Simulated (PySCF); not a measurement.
PySCF input file for C₃H₃BO₃, SMILES C=C1OB(O)C1=O, PBE0/pcSseg-1. Geometry optimised at PBE0-D3(BJ)/def2-SVP. This is a generated structure with no PubChem entry under its InChIKey; it may be hypothetical. Other conformers were not sampled.

```python
import numpy as np
from pyscf import gto, scf, dft
from pyscf.prop.nmr import rks as nmr

mol = gto.M(
    atom='''
    C    -0.69840600    2.24768836   -0.00000000
    C    -0.37877439    0.95846106    0.00000000
    O    -1.23852690   -0.14457976   -0.00000000
    B    -0.21700901   -1.08495386    0.00000000
    O    -0.37868499   -2.40729586   -0.00000000
    C     0.88007437    0.12711298    0.00000000
    O     2.04756165    0.39616954   -0.00000000
    H     0.11033104    2.98000879    0.00000000
    H    -1.73575056    2.58722140    0.00000001
    H     0.45030265   -2.89638671    0.00000000
    ''',
    basis='pcSseg-1',
    charge=0,
    spin=0,
    max_memory=1600,
    verbose=3,
)
mf = dft.RKS(mol, xc='pbe0')
mf.grids.level = 3
mf.conv_tol = 1e-10
mf.max_cycle = 100
mf.kernel()
n = nmr.NMR(mf)
n.verbose = 2
n.max_cycle_cphf = 60
sigma = n.kernel()
print('atom   isotropic/ppm   span/ppm')
for i, s in enumerate(sigma):
    w = np.linalg.eigvalsh((s + s.T) / 2)
    print(f'{mol.atom_symbol(i):2s}{i + 1:3d} {w.mean():14.3f} {w[2] - w[0]:11.3f}')
```

Log of the run:

```
converged SCF energy = -366.235419162514
atom   isotropic/ppm   span/ppm
C   1         96.483     154.826
C   2          9.981     160.094
O   3         42.210     365.888
B   4         68.152      38.628
O   5        213.942     168.625
C   6        -33.455     175.591
O   7       -454.414    1668.757
H   8         26.316       3.150
H   9         26.505       5.213
H  10         26.893      15.314
```

Self-consistency was reached.

Cost: very roughly 60 core-seconds.
